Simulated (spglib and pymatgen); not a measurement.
## Tb₁₁In₉Pd₄: one structure

Space group Cmmm (No. 65); a = 14.6102 Å, b = 21.9973 Å, c = 3.6797 Å, α = β = γ = 90.00°

```json
[
 {"atom": "Tb", "site": "8p", "symmetry": "..m", "x": "0.2429", "y": "0.1709", "z": "0.0000"},
 {"atom": "Tb", "site": "4i", "symmetry": "m2m", "x": "0.0000", "y": "0.1603", "z": "0.0000"},
 {"atom": "Tb", "site": "4i", "symmetry": "m2m", "x": "0.0000", "y": "0.3725", "z": "0.0000"},
 {"atom": "Tb", "site": "4g", "symmetry": "2mm", "x": "0.3085", "y": "0.0000", "z": "0.0000"},
 {"atom": "Tb", "site": "2a", "symmetry": "mmm", "x": "0.0000", "y": "0.0000", "z": "0.0000"},
 {"atom": "In", "site": "8q", "symmetry": "..m", "x": "0.1045", "y": "0.2626", "z": "0.5000"},
 {"atom": "In", "site": "8q", "symmetry": "..m", "x": "0.1452", "y": "0.0713", "z": "0.5000"},
 {"atom": "In", "site": "2c", "symmetry": "mmm", "x": "0.0000", "y": "0.5000", "z": "0.5000"},
 {"atom": "Pd", "site": "8q", "symmetry": "..m", "x": "0.3472", "y": "0.1015", "z": "0.5000"}
]
```

### Question
Compute the powder pattern for Ag Kα radiation (λ = 0.560885 Å).

### Answer
Simulated powder pattern, Ag Kα, λ = 0.560885 Å (kinematic, ideal powder, no thermal factors, no anomalous dispersion; the 30 strongest lines at most, above 1 %, up to 2θ = 30°):

```tsv
2θ (°)	d (Å)	I/Imax (%)	hkl
11.06	2.910	11	(311)
11.41	2.821	20	(241)
11.62	2.771	12	(151)
11.81	2.726	26	(331)
12.40	2.597	100	(061)
12.42	2.592	98	(401)
12.44	2.588	80	(460)
12.51	2.573	12	(280)
13.16	2.447	9.7	(261)
13.19	2.442	22	(351)
13.36	2.411	20	(190)
13.55	2.377	21	(620)
13.74	2.345	11	(441)
17.54	1.840	33	(002)
17.60	1.833	10	(0 12 0)
17.67	1.826	9.6	(800)
19.33	1.670	9.0	(591)
19.77	1.633	15	(681)
20.61	1.568	10	(841)
21.56	1.499	35	(462)
21.60	1.497	15	(4 12 1)+(282)
21.64	1.494	9.1	(861)
22.06	1.466	13	(3 13 1)
22.11	1.463	9.4	(192)
22.23	1.455	10	(622)
22.99	1.407	10	(951)+(392)
23.86	1.356	9.3	(1 15 1)+(732)
27.90	1.163	9.5	(063)
27.91	1.163	9.4	(403)
29.10	1.116	8.8	(9 13 1)+(3 15 2)
```

The structure is the DFT-relaxed one (GGA, GGA+U or r2SCAN) of Materials Project entry mp-1192444. Analysis: spglib and pymatgen, 0.01 Å.
